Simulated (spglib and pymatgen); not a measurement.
Space group P-43m (No. 215); a = b = c = 5.894 Å, α = β = γ = 90.00°

```json
[
 {"atom": "Na", "site": "1b", "symmetry": "-43m", "x": "0.5000", "y": "0.5000", "z": "0.5000"},
 {"atom": "Ti", "site": "1a", "symmetry": "-43m", "x": "0.0000", "y": "0.0000", "z": "0.0000"},
 {"atom": "Cu", "site": "3d", "symmetry": "-42.m", "x": "0.0000", "y": "0.0000", "z": "0.5000"},
 {"atom": "Se", "site": "4e", "symmetry": ".3m", "x": "0.2339", "y": "0.2339", "z": "0.2339"}
]
```

All Cu atoms are moved by 0.15 Å along [111], the rest is kept.

**Question.** What space group results, and how do the sites split?

**Answer.** Trigonal, point group 3m (order 6, from 24), Pearson symbol hR9. Sites in one of the equivalent settings:

Space group R3m, hexagonal axes (No. 160); a = 8.336 Å, b = 8.336 Å, c = 10.209 Å, α = 90.00°, β = 90.00°, γ = 120.00°

```
atom  site  symmetry       x       y       z
----  ----  --------  ------  ------  ------
Na      3a        3m  0.0000  0.0000  0.5000
Ti      3a        3m  0.0000  0.0000  0.0000
Cu      9b        .m  0.5000  0.5000  0.5147
Se      3a        3m  0.0000  0.0000  0.2339
Se      9b        .m  0.5107  0.0215  0.2554
```

Structure: Materials Project mp-1180119, relaxed with DFT. Worked out with spglib and pymatgen to 0.01 Å.
